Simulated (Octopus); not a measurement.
The reference state is spin-unrestricted; its multiplicity was set to 3.

```xyz
2

S      0.0000     0.0000    -0.9505
S      0.0000     0.0000     0.9505
```
Charge 0, spin multiplicity 3.
The geometry was optimised with GFN2-xTB, not at the DFT level.

Kohn-Sham and Hartree-Fock-type runs in Octopus on one grid (0.22 Å, radius 5 Å; Troullier-Martins for S, so most functionals run on potentials generated with another).

Order these functionals by the depth of the highest occupied level, shallowest first: PW91, Slater potential, LDA+Fermi-Amaldi SIC, EXX-KLI, PBEsol.

PBEsol (-5.85 eV), PW91 (-5.99 eV), EXX-KLI (-10.51 eV), Slater potential (-11.58 eV), LDA+Fermi-Amaldi SIC (-13.67 eV)

In the Fermi-Amaldi run the Hartree and LDA terms are taken on the density scaled by (N−1)/N; LDA exchange still cancels much of the self-interaction, so the levels come out very deep.
